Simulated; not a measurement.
Worked sum: formation energy of SrCoO3 (cubic perovskite, Pm-3m) from the elements

We look at the formation energy of SrCoO3 (cubic perovskite, Pm-3m) from the elements. Reaction: Co (hcp) + Sr (fcc) + 3/2 O2 (gas) → SrCoO3 (cubic perovskite). A negative value means that the right-hand side lies lower. The value is per atom of the solid.

SrCoO3 (cubic perovskite, Pm-3m), 5 atoms in the cell; this is a cell whose start was taken from, or built on, an entry of a structure database, and that this text hasn't matched to a measured one; metallic (partly filled levels) with PBE; spin state with PBE: net moment 2.5 μB a cell. Conventional cell: a = b = c = 3.8289 Å, α = β = γ = 90.00°.

Co (hcp, P6₃/mmc), 2 atoms in the cell; spin state with PBE: parallel moments, net moment 3.2 μB a cell.

Method: PAW, neutral cells at 0 K with nuclei at rest, on structures from PBE. The program runs with its default PAW set. Other levels take these structures. The lattices are those relaxed with PBE, so at other levels the solids can be strained. The PAW files were made for PBE and serve at the other functionals too. Space groups of crystals are read within 0.01 Å. No Hubbard U is applied. No search over spin orders was made beyond those shown. Where moments are parallel, another order may lie lower.

Total energies of the cells in eV, at zero smearing width. They compare only within one column; the weights balance every element.

```
cell                       atoms  weight        PBEsol
-------------------------  -----  ------  ------------
SrCoO3 (cubic perovskite)      5      +2  -10269.02941
Co (hcp)                       2      −1  -10185.95081
Sr (fcc)                       1      −2   -3492.20710
O2 (gas)                       2      −3   -1116.56354
```

PBEsol: 2 × (-10269.02941) − (-10185.95081) − 2 × (-3492.20710) − 3 × (-1116.56354) = -18.003 eV; dividing by 10 atoms gives -1.80 eV/atom.

What follows from the PBEsol value: A formula unit of SrCoO3 has 5 atoms, so it forms with -1.8003 × 5 = -9.002 eV, or -868.6 kJ/mol at 96.485 kJ/mol per eV.
